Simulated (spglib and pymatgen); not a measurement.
Here is the system:

```cif
data_Li2Nd2Sn4
_chemical_formula_sum 'Li2 Nd2 Sn4'
_space_group_name_H-M_alt 'P 1'
_space_group_IT_number 1
_cell_length_a 9.84641
_cell_length_b 9.84641
_cell_length_c 4.55410
_cell_angle_alpha 90.000
_cell_angle_beta 90.000
_cell_angle_gamma 153.520
loop_
_space_group_symop_operation_xyz
  'x, y, z'
loop_
_atom_site_label
_atom_site_type_symbol
_atom_site_fract_x
_atom_site_fract_y
_atom_site_fract_z
_atom_site_occupancy
Li1 Li 0.67582 0.32418 0.75000 1
Li2 Li 0.32418 0.67582 0.25000 1
Nd1 Nd 0.89363 0.10637 0.75000 1
Nd2 Nd 0.10637 0.89363 0.25000 1
Sn1 Sn 0.25048 0.74952 0.75000 1
Sn2 Sn 0.74952 0.25048 0.25000 1
Sn3 Sn 0.54388 0.45612 0.75000 1
Sn4 Sn 0.45612 0.54388 0.25000 1
```

Problem. What is the symmetry of this crystal? Give space group, standard cell and sites.

Solution. Orthorhombic, point group mmm, Pearson symbol oS16; the primitive cell holds 8 atoms. Sites, in one of the equivalent choices of origin:

Space group Cmcm (No. 63); a = 4.510 Å, b = 19.169 Å, c = 4.554 Å, α = β = γ = 90.00°

```
atom  site  symmetry       x       y       z
----  ----  --------  ------  ------  ------
Li      4c       m2m  0.0000  0.6758  0.2500
Nd      4c       m2m  0.0000  0.1064  0.7500
Sn      4c       m2m  0.0000  0.2505  0.2500
Sn      4c       m2m  0.0000  0.5439  0.2500
```

Coordinates from mp-974887 of the Materials Project (computed, not measured). Analysis: spglib and pymatgen, 0.01 Å.
